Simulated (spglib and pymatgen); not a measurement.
Space group P6/mmm (No. 191); a = 4.933 Å, b = 4.933 Å, c = 6.936 Å, α = 90.00°, β = 90.00°, γ = 120.00°

```tsv
atom	site	symmetry	x	y	z
Lu	1a	6/mmm	0.0000	0.0000	0.0000
Lu	1b	6/mmm	0.0000	0.0000	0.5000
Ni	2c	-6m2	0.3333	0.6667	0.0000
Ni	6i	2mm	0.5000	0.5000	0.2928
B	2d	-6m2	0.3333	0.6667	0.5000
```

Q: Expand the sites to the full conventional cell.

A: 12 atoms, in fractional coordinates:

```tsv
atom	x	y	z
Lu	0.0000	0.0000	0.0000
Lu	0.0000	0.0000	0.5000
Ni	0.3333	0.6667	0.0000
Ni	0.6667	0.3333	0.0000
Ni	0.0000	0.5000	0.2928
Ni	0.0000	0.5000	0.7072
Ni	0.5000	0.0000	0.2928
Ni	0.5000	0.0000	0.7072
Ni	0.5000	0.5000	0.2928
Ni	0.5000	0.5000	0.7072
B	0.3333	0.6667	0.5000
B	0.6667	0.3333	0.5000
```

The structure is the DFT-relaxed one (GGA, GGA+U or r2SCAN) of Materials Project entry mp-1101842. Worked out with spglib and pymatgen to 0.01 Å.
